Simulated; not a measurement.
A self-consistent single point of SrTe (Fm-3m, 2 atoms in the cell) with the unnamed code.

Level of theory: PBE with spin-orbit coupling (plane waves, PAW; the unnamed code).

```yaml
crystal:
  lattice:
    - [0.00000, 3.39443, 3.39443]
    - [3.39443, 0.00000, 3.39443]
    - [3.39443, 3.39443, 0.00000]
  atoms:
    - { symbol: Sr, position: [0.00000, 0.00000, 0.00000] }
    - { symbol: Te, position: [0.50000, 0.50000, 0.50000] }
```

Reference input (self-consistent single point, DFT, PBE, plane waves, default PAW files): kpoints.mp_grid.grid = 9 9 9; hamiltonian.xc = pbe; hamiltonian.pseudopotentials = {kind: paw} (the program's default PAW files); scf.occupations.method = fixed. This run's input differs from it in these lines:

Input for the unnamed code:
```diff
@@ -14,2 +14,5 @@
   pseudopotentials: { kind: paw }
+magnetization:
+  noncollinear: true
+  spin_orbit: true
 scf:
```

Log, with long lists cut:

```
SCF iter   1: F=—  HF=-10531.388506 eV  |F-HF|=—  |Δ(HF+E_count)|=         —  Δρ=2.89e-2  dr2=1.11e0  dr2_m=0.00e0 (ungated)  ethr=3.10e-3  |M|=0.00e0 ∫|m|=0.00e0 μB  |m|>n=0.0e0 m-floor=0.0e0 τ_xc=0.0e0  β_m=0.30  ⟨swp⟩=11.4  Hψ=3371  notcnv=0  defer=160
all-band conjugate gradients solve this SCF's bands
preconditioner: auto → none
   [... lines left out ...]
SCF iter   6: F=—  HF=-10530.990185 eV  |F-HF|=—  |Δ(HF+E_count)|=   4.25e-5  Δρ=2.67e-5  dr2=4.73e-7  dr2_m=0.00e0 (ungated)  ethr=4.56e-8  |M|=0.00e0 ∫|m|=0.00e0 μB  |m|>n=0.0e0 m-floor=0.0e0 τ_xc=0.0e0  β_m=0.79  ⟨swp⟩=2.4  Hψ=903  notcnv=0  defer=146
SCF iter   7: F=-10530.990185 eV  HF=-10530.990185 eV  |F-HF|=3.08e-9  |Δ(HF+E_count)|=   2.17e-7  Δρ=2.06e-6  dr2=5.69e-9  dr2_m=0.00e0 (ungated)  ethr=3.85e-10  |M|=0.00e0 ∫|m|=0.00e0 μB  |m|>n=0.0e0 m-floor=0.0e0 τ_xc=0.0e0  ⟨swp⟩=19.4  Hψ=4903  notcnv=0
SCF 1 converged in 7 iterations: F = -10530.990185 eV  dr2 = 5.69e-9
Magnetization: |M| = 0.0000 μB,  M = (+0.0000, +0.0000, +0.0000) μB
Absolute magnetization: 0.0000 μB (∫|m|)
  site 0: m = (+0.0000, +0.0000, +0.0000) μB, |m| = 0.0000 μB  (R = 1.40 Å)
  site 1: m = (+0.0000, +0.0000, +0.0000) μB, |m| = 0.0000 μB  (R = 1.40 Å)
Free energy (F): -10530.990185 eV
Internal energy: -10530.990185 eV  (E = F + TS)
E sigma→0 (E₀):  -10530.990185 eV
Fermi energy:    6.369203 eV
--- Forces (eV/Å), atoms counted from 1 ---
  atom   1  Sr    -0.00000000     0.00000000     0.00000000
  atom   2  Te     0.00000000    -0.00000000     0.00000000
--- Stress (GPa, compression-positive) ---
       -0.940181       0.000000       0.000000
        0.000000      -0.940181      -0.000000
        0.000000      -0.000000      -0.940181
  P = ⅓ Tr σ = -0.9402 GPa (-9.402 kbar)
  The stress holds the Pulay correction. Without it, at fixed plane waves, as pw.x and ABINIT print it: P = -0.9504 GPa
```

The run converged in 7 iterations. Against the reference run the pressure moves little (-0.95 to -0.94 GPa) and the gap on the mesh goes from 1.887 to 1.614 eV.

The starting cell comes from a database of computed structures (which also holds hypothetical and non-ambient phases and stackings), without a prior relaxation at this level. Its lattice was rescaled by a random factor within 2.5 % of one. The unnamed code's pressure includes its estimate of the finite-basis (Pulay) stress.
